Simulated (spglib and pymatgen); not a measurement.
Space group C2/m (No. 12); a = 9.798 Å, b = 3.981 Å, c = 12.796 Å, α = 90.00°, β = 110.31°, γ = 90.00°

| atom | site | symmetry | x | y | z |
|---|---|---|---|---|---|
| Sc | 4i | m | 0.4000 | 0.0000 | 0.0793 |
| Sc | 4i | m | 0.0260 | 0.5000 | 0.3793 |
| Sc | 4i | m | 0.2433 | 0.5000 | 0.2266 |
| Si | 4i | m | 0.0408 | 0.0000 | 0.2372 |
| Si | 4i | m | 0.1336 | 0.0000 | 0.5453 |
| Si | 4i | m | 0.1180 | 0.0000 | 0.0760 |
| Ni | 4i | m | 0.2445 | 0.0000 | 0.4048 |

Q: Expand the sites to the full conventional cell.

A: 28 atoms, in fractional coordinates:

```
atom       x       y       z
----  ------  ------  ------
Sc    0.1000  0.5000  0.9207
Sc    0.4000  0.0000  0.0793
Sc    0.6000  0.0000  0.9207
Sc    0.9000  0.5000  0.0793
Sc    0.0260  0.5000  0.3793
Sc    0.4740  0.0000  0.6207
Sc    0.5260  0.0000  0.3793
Sc    0.9740  0.5000  0.6207
Sc    0.2433  0.5000  0.2266
Sc    0.2567  0.0000  0.7734
Sc    0.7433  0.0000  0.2266
Sc    0.7567  0.5000  0.7734
Si    0.0408  0.0000  0.2372
Si    0.4592  0.5000  0.7628
Si    0.5408  0.5000  0.2372
Si    0.9592  0.0000  0.7628
Si    0.1336  0.0000  0.5453
Si    0.3664  0.5000  0.4547
Si    0.6336  0.5000  0.5453
Si    0.8664  0.0000  0.4547
Si    0.1180  0.0000  0.0760
Si    0.3820  0.5000  0.9240
Si    0.6180  0.5000  0.0760
Si    0.8820  0.0000  0.9240
Ni    0.2445  0.0000  0.4048
Ni    0.2555  0.5000  0.5952
Ni    0.7445  0.5000  0.4048
Ni    0.7555  0.0000  0.5952
```

Structure: Materials Project mp-8392, relaxed with DFT. Analysis: spglib and pymatgen, 0.01 Å.
